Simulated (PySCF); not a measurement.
Gas-phase reaction: 2 SiI2 + N → SiI4 + SiN

Method: PySCF energies plus ideal-gas RRHO corrections (1 bar). † marks an energy on the PBE0/def2-TZVP geometry and frequencies; other levels use their own. Open shells (unrestricted): N (multiplicity 4), SiN (multiplicity 2); the rest are closed-shell singlets. B3LYP is the form with VWN-RPA correlation. I: scalar-relativistic def2 core potential, no spin-orbit coupling. The harmonic model lacks anharmonicity and excited electronic states, which grow with temperature; levels with a mode under 35 cm⁻¹ are left out. Soft modes under 120 cm⁻¹ make the harmonic entropy rough for SiI2, SiI4.

ΔH° and ΔS° at 298 K: B3LYP/def2-TZVP† -260 kJ, -165 J/K; PBE/def2-TZVP† -304 kJ, -165 J/K; PBE0/def2-SVP† -251 kJ, -165 J/K; PBE0/def2-TZVP -271 kJ, -165 J/K.

Q: With the heat capacities included, give log10 K (1 bar) at 500, 600, 1200, 1400, 2000 K from B3LYP/def2-TZVP†, PBE/def2-TZVP†, PBE0/def2-SVP†, PBE0/def2-TZVP.

A: 
```tsv
T (K)	B3LYP/def2-TZVP†	PBE/def2-TZVP†	PBE0/def2-SVP†	PBE0/def2-TZVP
500	18.6	23.1	17.6	19.7
600	14.0	17.9	13.2	14.9
1200	2.8	4.7	2.4	3.2
1400	1.2	2.8	0.8	1.6
2000	-1.6	-0.5	-1.9	-1.4
```
